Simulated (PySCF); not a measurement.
Gas-phase reaction: AlCH3 + 2 CH3 ⇌ Al(CH3)3

Computed with PySCF and rigid-rotor harmonic-oscillator thermochemistry at 1 bar. † marks an energy on the PBE0/def2-TZVP geometry and frequencies; other levels use their own. Open shells (unrestricted): CH3 (multiplicity 2); the rest are closed-shell singlets. B3LYP is the form with VWN-RPA correlation. AlCH3: computed as isolated molecules; such fragments, hydroxides, amides, oligomers or adducts are transient or little studied in the gas.

PBE0/def2-TZVP gives ΔH°(298 K) = -524 kJ.

### Question
What do PBE/def2-TZVP†, B3LYP/def2-TZVP†, M06-2X/def2-TZVP† give?

### Answer
PBE/def2-TZVP†: -526 kJ; B3LYP/def2-TZVP†: -495 kJ; M06-2X/def2-TZVP†: -537 kJ. For scale, ΔH°(298 K) is -524 kJ at this level, -537 kJ at ωB97M-V/def2-TZVP†, and runs from -627 to -369 kJ over the 18 levels computed († marks an energy on the PBE0/def2-TZVP geometry).
